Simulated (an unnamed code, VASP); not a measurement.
# Cross-check of AgCl between VASP and the unnamed code

Aim: how closely do two programs agree when they are given the same cell, functional and k mesh? The cell comes out of the VASP series on this material, whose earlier steps may have relaxed, scaled or displaced it; both programs get it as it stands.

Calculated with the unnamed code; plane waves, with VASP 6.6.1 beside it; relaxation of cell and atoms at PBEsol.

## 1. Starting point

It takes space group Fm-3m (No. 225, cubic). The conventional cell has a = 5.446 Å, b = 5.446 Å, c = 5.446 Å, α = 90.00°, β = 90.00°, γ = 90.00°. Nearest to Ag lie 6 Cl at 2.72 Å. Nearest to Cl lie 6 Ag at 2.72 Å. Farther neighbours and most contacts between anions are not listed.

Coordinates:

```xyz
2
Lattice="0.0000 2.7228 2.7228 2.7228 0.0000 2.7228 2.7228 2.7228 0.0000" Properties=species:S:1:pos:R:3 pbc="T T T"
Ag    0.0000    0.0000    0.0000
Cl    2.7228    2.7228    2.7228
```

## 2. VASP: relaxation of cell and atoms, PBEsol

The relaxed volume is the usual yardstick between codes: its relative difference is about their pressure difference at one cell divided by the bulk modulus.

Lines of VASP's logs that name or quote its potential files are left out.

Input file INCAR:

```
SYSTEM = AgCl
PREC = Accurate
ENCUT = 450
EDIFF = 1E-06
NELM = 100
ISMEAR = 0
SIGMA = 0.03
LREAL = .FALSE.
ALGO = Normal
GGA = PS
NBANDS = 15
LASPH = .TRUE.
LORBIT = 11
LWAVE = .FALSE.
LCHARG = .FALSE.
KPAR = 4
IBRION = 2
NSW = 50
ISIF = 3
EDIFFG = -0.006
```

Input file POSCAR:

```
AgCl
1.0
    0.0000000000      2.7228317684      2.7228317684
    2.7228317684      0.0000000000      2.7228317684
    2.7228317684      2.7228317684      0.0000000000
Ag Cl
1 1
Direct
    0.0000000000      0.0000000000      0.0000000000
    0.5000000000      0.5000000000      0.5000000000
```

Input file KPOINTS:

```
Automatic mesh
0
Gamma
6 6 6
0 0 0
```

Potentials, in the order of the species: Ag and Cl (PBE family, release 64).

Command:

```console
$ mpirun -np 4 vasp_std
```

Numbers of over 12 decimals in the logs are rounded to 6 here.

The program printed:

```text
[banner, memory and clock lines left out]
running    4 mpi-ranks, on    1 nodes
 distrk:  each k-point on    1 cores,    4 groups
 distr:  one band on    1 cores,    1 groups

 POSCAR found type information on POSCAR AgCl
 POSCAR found :  2 types and       2 ions
|                                                                             |
|               ----> ADVICE to this user running VASP <----                  |
|                                                                             |
|     You enforced a specific xc type in the INCAR file but a different       |
|     [... a line on the potential file left out ...]
|     I HOPE YOU KNOW WHAT YOU ARE DOING!                                     |
|                                                                             |

 LDA part: xc-table for (Slater+PW92), standard interpolation
 POSCAR, INCAR and KPOINTS ok, starting setup
 FFT: planning ... GRIDC
 FFT: planning ... GRID_SOFT
 FFT: planning ... GRID
 WAVECAR not read
 entering main loop
       N       E                     dE             d eps       ncg     rms          rms(c)
DAV:   1     0.894333620908E+02    0.89433E+02   -0.80246E+03   512   0.965E+02
DAV:   2    -0.298049890080E+01   -0.92414E+02   -0.85742E+02   585   0.215E+02
DAV:   3    -0.619834122518E+01   -0.32178E+01   -0.32072E+01   606   0.430E+01
DAV:   4    -0.621967952268E+01   -0.21338E-01   -0.21337E-01   599   0.383E+00
DAV:   5    -0.621995163815E+01   -0.27212E-03   -0.27210E-03   627   0.428E-01    0.749E+00
DAV:   6    -0.606485883737E+01    0.15509E+00   -0.30083E-01   579   0.754E+00    0.483E+00
DAV:   7    -0.606195920877E+01    0.28996E-02   -0.68223E-02   578   0.183E+00    0.209E+00
DAV:   8    -0.606059190979E+01    0.13673E-02   -0.37794E-03   585   0.671E-01    0.306E-01
DAV:   9    -0.606055913179E+01    0.32778E-04   -0.40938E-04   620   0.269E-01    0.435E-02
DAV:  10    -0.606058074440E+01   -0.21613E-04   -0.30962E-05   564   0.540E-02    0.134E-02
DAV:  11    -0.606058429904E+01   -0.35546E-05   -0.27776E-06   627   0.141E-02    0.248E-03
DAV:  12    -0.606058432441E+01   -0.25374E-07   -0.19722E-07   345   0.367E-03
   1 F= -.60605843E+01 E0= -.60605843E+01  d E =-.606058E+01
 curvature:   0.00 expect dE= 0.000E+00 dE for cont linesearch  0.000E+00
 trial: gam= 0.00000 g(F)=  0.147E-64 g(S)=  0.180E-05 ort = 0.000E+00 (trialstep = 0.100E+01)
 search vector abs. value=  0.180E-05
 reached required accuracy - stopping structural energy minimisation
```

OUTCAR, selected parts (step 2):

```text
ion  position               nearest neighbor table
   1  0.000  0.000  0.000-   2 2.72   2 2.72   2 2.72   2 2.72   2 2.72   2 2.72
   2  0.500  0.500  0.500-   1 2.72   1 2.72   1 2.72   1 2.72   1 2.72   1 2.72

  LATTYP: Found a face centered cubic cell.
 ALAT       =     5.4456635368

 Subroutine GETGRP returns: Found 48 space group operations
 (whereof 48 operations were pure point group operations)

The static configuration has the point symmetry O_h .

 Found     16 irreducible k-points:

   k-points           NKPTS =     16   k-points in BZ     NKDIM =     16   number of bands    NBANDS=     15

   dimension x,y,z NGX =    28 NGY =   28 NGZ =   28
   dimension x,y,z NGXF=    56 NGYF=   56 NGZF=   56

   ENCUT  =  450.0 eV  33.07 Ry    5.75 a.u.   6.66  6.66  6.66*2*pi/ulx,y,z

   NELECT =      18.0000    total number of electrons

 k-points in reciprocal lattice and weights: Automatic mesh
   0.00000000  0.00000000  0.00000000       0.005
   0.16666667  0.00000000  0.00000000       0.037
   0.33333333  0.00000000  0.00000000       0.037
   0.50000000  0.00000000  0.00000000       0.019
   0.16666667  0.16666667  0.00000000       0.028
   0.33333333  0.16666667  0.00000000       0.111
   0.50000000  0.16666667  0.00000000       0.111
  -0.33333333  0.16666667  0.00000000       0.111
  -0.16666667  0.16666667  0.00000000       0.056
[...]
-0.33333333  0.33333333  0.16666667       0.111
  -0.33333333  0.50000000  0.16666667       0.056

 average (electrostatic) potential at core
       1 -72.5458       2 -91.2408

 E-fermi :   4.6076

 k-point     1 :       0.0000    0.0000    0.0000
  band No.  band energies     occupation
    ...
      5       1.7609      2.00000
      6       1.7609      2.00000
      7       1.8686      2.00000
      8       1.8686      2.00000
      9       1.8686      2.00000
     10       5.1537      0.00000
     11      15.1565      0.00000
     12      15.1565      0.00000
     13      15.1565      0.00000
     14      16.4247      0.00000
    ...

 k-point     2 :       0.1667    0.0000    0.0000
  band No.  band energies     occupation
    ...
      5       1.8236      2.00000
      6       1.8236      2.00000
      7       2.0936      2.00000
      8       2.9831      2.00000
      9       2.9831      2.00000
     10       6.3682      0.00000
     11      13.1257      0.00000
     12      14.4488      0.00000
     13      14.4488      0.00000
     14      16.3787      0.00000
    ...

 k-point     3 :       0.3333    0.0000    0.0000
  band No.  band energies     occupation
    ...
      5       2.0371      2.00000
      6       2.0371      2.00000
      7       2.3408      2.00000
      8       3.9978      2.00000
      9       3.9978      2.00000
     10       7.9727      0.00000
     11      11.3997      0.00000
     12      12.6305      0.00000
     13      12.6305      0.00000
     14      17.1833      0.00000
    ...

  Total       -0.0049874     -0.0049874     -0.0049874      0.0000000     -0.0000000      0.0000000
  in kB       -0.1979222     -0.1979222     -0.1979222      0.0000000     -0.0000000      0.0000000
  external PRESSURE =      -0.1979222 kB  Pullay stress =       0.0000000 kB

  energy-cutoff  :      450.00
  volume of cell :       40.37
      direct lattice vectors                 reciprocal lattice vectors
     0.000000000  2.722831768  2.722831768    -0.183632351  0.183632351  0.183632351
     2.722831768  0.000000000  2.722831768     0.183632351 -0.183632351  0.183632351
     2.722831768  2.722831768  0.000000000     0.183632351  0.183632351 -0.183632351

 POSITION                                       TOTAL-FORCE (eV/Angst)
 -----------------------------------------------------------------------------------
      0.00000      0.00000      0.00000         0.000000      0.000000      0.000000
      2.72283      2.72283      2.72283        -0.000000      0.000000      0.000000
 -----------------------------------------------------------------------------------
    total drift:                                0.000000      0.000000      0.000000

  FREE ENERGIE OF THE ION-ELECTRON SYSTEM (eV)
  ---------------------------------------------------
  free  energy   TOTEN  =        -6.0605843244 eV

  energy  without entropy=       -6.0605843244  energy(sigma->0) =       -6.06058432

 reached required accuracy - stopping structural energy minimisation

 total charge
# of ion       s       p       d       tot
------------------------------------------
    1        0.217   0.162   9.359   9.738
    2        1.594   3.442   0.000   5.036
--------------------------------------------------
tot          1.811   3.604   9.359  14.774

[... 3 further parts left out ...]
```

CONTCAR:

```
AgCl
   1.00000000000000
     0.0000000000000000    2.7228317683999999    2.7228317683999999
     2.7228317683999999    0.0000000000000000    2.7228317683999999
     2.7228317683999999    2.7228317683999999    0.0000000000000000
  Ag              Cl
     1     1
Direct
     0.0000000000000000    0.0000000000000000    0.0000000000000000
     0.5000000000000000    0.5000000000000000    0.5000000000000000
```

## 3. The unnamed code: relaxation of cell and atoms, PBEsol

The unnamed code runs on its default PAW (the set named soft_2) files.

The same cell, functional, mesh and smearing now go to the unnamed code, which takes its cutoff from its data sets.

Input file input.yaml:

```yaml
crystal:
  lattice:
    - [0.0, 2.7228317684, 2.7228317684]
    - [2.7228317684, 0.0, 2.7228317684]
    - [2.7228317684, 2.7228317684, 0.0]
  atoms:
    - { symbol: Ag, position: [0.0, 0.0, 0.0] }
    - { symbol: Cl, position: [0.5, 0.5, 0.5] }
hamiltonian:
  xc: pbesol
  pseudopotentials: { kind: paw }
kpoints:
  mp_grid: { grid: [6, 6, 6] }
scf:
  occupations: { method: gaussian, width: 0.03 }
relax:
  f_tol: 0.01
  max_steps: 60
  cell: { stress_tol: 0.05 }
output:
  forces: true
  stress: true
```

Command:

```console
$ dft run input.yaml --threads 4 --pin off --max-ram 9216MiB --backend cpu --events-out ev --progress --plain --runs-dir out
```

The program printed:

```text
Engine: dft, aarch64-unknown-linux-gnu
Pseudopotentials: kind: paw
Pseudopotential: Ag, paw, valence charge 19, recommended cutoff 420 eV (normal), Ag.paw
Pseudopotential: Cl, paw, valence charge 7, recommended cutoff 420 eV (normal), Cl.paw
Functional definition: PBEsol
  exchange = pbesol_x
  correlation = pbesol_c
Crystal: 2 atoms, lattice volume = 40.373 Å³
Basis set: ecut = 420 eV, 749 PW (Γ), exchange–correlation on 54×54×54 points (8 copies of the dense FFT grid, shifted against one another)
Bands: 17, of which v1, the nominal top of the filled ones, is band 13 counted from 1 (12 counted from 0)
Symmetry: 48 space group operations
Space group: Fm-3m (ITA 225), of the structure as read, at distance tolerance 3.4e-5 Å
k-points: 16 of 216
Non-local potential: Ag, projectors of the file, l = 0: 3, l = 1: 2, l = 2: 2, l = 3: 1
Non-local potential: Cl, projectors of the file, l = 0: 2, l = 1: 2, l = 2: 2
PAW form: soft (Blöchl's): semilocal exchange-correlation on the pseudo side does not see the compensation charge
PAW frozen core: Ag, regenerated for the run's functional, and the local potential with it (the file was generated under x = pbe(κ = 0.804, μ = 0.219515), c = pbe(β = 0.066725))
PAW frozen core: Cl, regenerated for the run's functional, and the local potential with it (the file was generated under x = pbe(κ = 0.804, μ = 0.219515), c = pbe(β = 0.066725))
PAW one-centre angular grid: Ag, 590 points (default); XC on 64 Gauss nodes
PAW one-centre angular grid: Cl, 110 points (default); XC on 64 Gauss nodes
Initial density: superposition of atomic densities (neutral atoms: chi_scale 0, normalization atom), corrected by the library's trained network
Initial wavefunctions: pseudopotential atomic-orbital guess
Functional: x = pbesol(κ = 0.804, μ = 0.123457), c = pbesol(β = 0.046)
SCF iter   1: F=—  HF=-8583.812449 eV  |F-HF|=—  |Δ(HF+E_count)|=         —  Δρ=7.91e-3  dr2=2.68e-2  ethr=1.77e-3  ⟨swp⟩=5.8  Hψ=1300  notcnv=0
preconditioner: auto → none  [insulator: Δε(μ)=0.628 eV  Ē_g=11.007 eV  σ=0.030 eV  W_gap=1.00  n_scr=14 (ndim 8)  ℏωp=24.8 eV  f_vac=0.025  D(μ)=0.00/eV (n_scr^D=0)  ε∞_Penn≈6.1]
SCF iter   2: F=—  HF=-8583.804646 eV  |F-HF|=—  |Δ(HF+E_count)|=   7.80e-3  Δρ=2.38e-3  dr2=1.11e-3  ethr=1.03e-4  ⟨swp⟩=2.2  Hψ=596  notcnv=0
SCF iter   3: F=—  HF=-8583.804335 eV  |F-HF|=—  |Δ(HF+E_count)|=   3.11e-4  Δρ=8.99e-4  dr2=2.14e-4  ethr=4.27e-6  ⟨swp⟩=2.0  Hψ=469  notcnv=0
SCF iter   4: F=—  HF=-8583.804294 eV  |F-HF|=—  |Δ(HF+E_count)|=   4.09e-5  Δρ=3.92e-4  dr2=3.16e-5  ethr=8.22e-7  ⟨swp⟩=2.1  Hψ=358  notcnv=0
SCF iter   5: F=—  HF=-8583.804280 eV  |F-HF|=—  |Δ(HF+E_count)|=   1.40e-5  Δρ=5.41e-5  dr2=6.15e-7  ethr=1.22e-7  ⟨swp⟩=1.9  Hψ=455  notcnv=0
SCF iter   6: F=-8583.804280 eV  HF=-8583.804280 eV  |F-HF|=4.69e-9  |Δ(HF+E_count)|=   6.27e-8  Δρ=5.34e-6  dr2=1.01e-8  ethr=3.85e-10  ⟨swp⟩=4.0  Hψ=897  notcnv=0
SCF 1 converged in 6 iterations: F = -8583.804280 eV  dr2 = 1.01e-8
  greatest PAW one-centre occupation: 1.001 electrons in one spin orbital (limit 2), on the Ag atom at site 0 (counted from 0), in its partial waves of l = 0
relax step   1: F+E_penalty+E_count = -8583.80428040 eV  Δ(F+E_penalty+E_count) = +0.000e0 eV  max|allowed force component| = 2.393e-29 eV/Å  Δτ_max = 0.0000 Å  P = +0.072 GPa  Ω = 40.373 Å³  (6 SCF iters, dr2 threshold 1.00e-7 eV, accepted)
[...]
relax step   2: F+E_penalty+E_count = -8583.80428355 eV  Δ(F+E_penalty+E_count) = -3.156e-6 eV  max|allowed force component| = 7.889e-31 eV/Å  Δτ_max = 0.0000 Å  P = -0.004 GPa  Ω = 40.427 Å³  energy of the carried Pulay correction = -8.277e-6 eV  (4 SCF iters, dr2 threshold 1.28e-8 eV, accepted)
[...]
relax step   3: F+E_penalty+E_count = -8583.80428356 eV  Δ(F+E_penalty+E_count) = -3.438e-10 eV  max|allowed force component| = 5.095e-31 eV/Å  Δτ_max = 0.0000 Å  P = -0.004 GPa  Ω = 40.427 Å³  stress off target by 3.67e-3 GPa  SCF on the basis re-selected at this cell (its energy is not comparable with the rows above)  (4 SCF iters)
basis re-selected at this cell: Δ(F+E_penalty+E_count) = -3.438e-10 eV, ΔP = +0.000 GPa vs the last step (what re-selecting the basis moved, of the pressure what is left beyond the Pulay correction that the steps carried, after the strain that the cell walked since its last selection, with what the two solves' SCF thresholds leave and, on support functions, any second-order correction that the steps lacked; it is no  [...]
SCF converged after 4 iterations
Free energy (F): -8583.804284 eV
Harris-Foulkes:  -8583.804284 eV  (|F-HF|=3.64e-12)
Internal energy: -8583.804284 eV  (E = F + TS)
E sigma→0 (E₀):  -8583.804284 eV
Fermi energy:    9.294959 eV
--- Per-component energies (eV) ---
  E_band       = -342.955331
  E_kinetic    = 689.076103
  E_local      = -3127.574143  (includes V_loc(G=0)·N_el)
  E_nonlocal   = 115.635056
  E_hartree    = 1373.387102
  E_xc         = -287.620225
  E_vxc        = -353.053670  (∫ρ·V_xc dr)
  E_paw        = -4479.831698  (= ΣΔE_a)
  E_vpaw       = -413.813412  (= ΣTr[D̂ρ^β])
  E_aug_tail   = 0.000398  (compensation charges beyond the density's cutoff)
  E_ewald      = -2867.278047
  E_core_change = 0.401171  (= ΣΔE_core)
  E_smearing   = -0.000000  (= −TS)
  E_closure    = -0.000000  (closes the sum)
  Σ components = -8583.804284   (vs F -8583.804284, Δ=0.00e0)
--- Forces (eV/Å), atoms counted from 1 ---
  atom   1  Ag     0.00000000    -0.00000000    -0.00000000
  atom   2  Cl     0.00000000    -0.00000000    -0.00000000
  max |Σ_I F_I| component: 2.56e-30 eV/Å
--- Stress (GPa, compression-positive) ---
       -0.003668       0.000000      -0.000000
        0.000000      -0.003668      -0.000000
       -0.000000       0.000000      -0.003668
  P = ⅓ Tr σ = -0.0037 GPa (-0.037 kbar)
--- Relaxed structure (2 steps of the walk, 2 accepted, 1 SCFs on fresh bases) ---
  F+E_penalty+E_count = -8583.80428356 eV   max|allowed force component| = 5.095e-31 eV/Å   (the final SCF, on the basis selected at the relaxed cell)
  cell:  # Å, volume = 40.4271 Å³
    - [0, 2.724044, 2.724044]
    - [2.724044, 0, 2.724044]
    - [2.724044, 2.724044, 0]
  atoms:
    - { symbol: Ag, position: [0, 0, 0] }
    - { symbol: Cl, position: [0.5, 0.5, 0.5] }
```

The job ended after 1.4 s (4 threads of Arm Neoverse V1, shared host; peak memory 0.3 GiB; 3 s of CPU time).

## 4. Differences

Known differences besides the PAW data sets themselves: both relaxations stop at a tolerance, which leaves soft axes loose, and VASP keeps its plane-wave basis; the data sets hold 26 valence electrons in the unnamed code (default PAW (the set named soft_2) files) and 18 in VASP; the cutoff is 420 eV in the unnamed code and 450 eV in VASP; the unnamed code makes its cores anew for this functional, VASP keeps those of its PBE data sets; the unnamed code adds a Pulay correction to the stress that steers its cell, VASP none. Total energies have different zeros and are not compared.

The two programs side by side:

```
                                         quantity  unnamed  VASP  difference
                                      volume (Å³)   40.43  40.37     +0.13 %
edge a after relaxation, in the typed setting (Å)   3.852  3.851     +0.04 %
```

The walks stopped with 0.00 GPa left in the unnamed code and -0.02 GPa in VASP; each walk ends within a tolerance, so the volume difference is uncertain by about these residues over the bulk modulus, most in soft cells.

## 5. Outcome

```yaml
difference_in_volume_relaxation_of_cell_and_atoms_pbesol: 0.13 %
```

What this shows: The difference in volume is 0.13 % (relaxation of cell and atoms, PBEsol), within the 1.2 % picked in this series as the mark of a large difference, as far as the stopping tolerances let one tell. Differences of this kind measure data sets and numerical settings, not the functional's error against experiment.

[Lines on the potential files, build, host, timing and source positions are cut from VASP's logs without a mark.]

[Logs are printed without paths, hosts, clocks, repeated set-up lines and the standing remarks that a program may print on its own settings, such as how far it seeks lower states.]

[Hosts, paths, dates, database ids (printed as entryN), source tags and the programs' standing remarks are cut or masked in the printed files.]
